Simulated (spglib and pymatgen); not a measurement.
**CeAgSb2: a form to analyse**

A powder of CeAgSb₂ is tetragonal.

Simulated powder pattern, Cu Kα, λ = 1.54184 Å (kinematic, ideal powder, no thermal factors, no anomalous dispersion; the 18 strongest lines at most, above 1 %, up to 2θ = 90°):

```
2θ (°)  I/Imax (%)
------  ----------
26.21           15
32.25          7.6
33.33          100
33.35           13
39.31          8.6
41.12           35
44.60          4.9
47.07          8.8
49.42          5.1
53.93           13
58.19          5.4
59.56           11
59.59          5.2
64.25          6.9
64.27          4.0
69.99           22
70.00          6.0
79.19          4.5
```

Problem. Assign Miller indices and find the cell.

Solution. Centring P, a = b = 4.3905 Å, c = 10.7476 Å, α = β = γ = 90.00°. Lines: 26.21° (102), 32.25° (103), 33.33° (112), 33.35° (004), 39.31° (104), 41.12° (200), 44.60° (114), 47.07° (105), 49.42° (212), 53.93° (204), 58.19° (214), 59.56° (220), 59.59° (116), 64.25° (215), 64.27° (107), 69.99° (312), 70.00° (224), 79.19° (217). The structure behind the pattern has space group P4/nmm, origin choice 1 (No. 129); the lines alone need not fix it.

Coordinates from mp-510280 of the Materials Project (computed, not measured). Analysis: spglib and pymatgen, 0.01 Å.
